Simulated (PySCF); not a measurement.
Al(F) cation (AlF), SMILES [F][Al] (connectivity only; charge and spin as stated), charge +1, multiplicity 2.

Geometry optimised at B3LYP-D3(BJ)/def2-TZVPD. The multiplicity is an assumed one; other spin states were not compared.

Method: B3LYP/def2-TZVPD (PySCF).

The molecule is in vacuum.

Q: Estimate the frontier levels, dipole moment and polarisability. (Estimate from the structure and the level; the computed values follow.)

A: 
```yaml
"α spin, highest occupied and lowest empty level": -15.58 and -8.75 eV
"β spin, highest occupied and lowest empty level": -18.31 and -12.41 eV
dipole_moment_about_the_centre_of_nuclear_charge: 5.34 D
mean_static_polarisability: 20.7 bohr³ (3.07 Å³)
polarisability_principal_values: 20.4, 20.9, 20.9 bohr³
"⟨S²⟩": 0.751 (pure state 0.75)
```
